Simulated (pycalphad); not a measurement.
Effect of Sn content in Zn-Sn

CALPHAD calculation (pycalphad, COST 507 light-alloy database (1999)), 1 atm. The database dates from 1999; later assessments differ in places, in temperatures and in the compounds included. Phase fractions are per mole of atoms.

Task: One of these alloys has its liquidus at 345 °C, its solidus at 199 °C, and holds HCP_ZN 0.55, BCT_A5 0.45 at 77 °C. Which?
A. Zn-34.43Sn (wt.%)
B. Zn-59.62Sn (wt.%)
C. Zn-94.05Sn (wt.%)

Result: B, Zn-59.62Sn (wt.%). The others: Zn-34.43Sn (wt.%), liquidus 371, solidus 199; Zn-94.05Sn (wt.%), liquidus 206, solidus 199

HCP_ZN is hcp (Zn); BCT_A5 is bct (Sn).
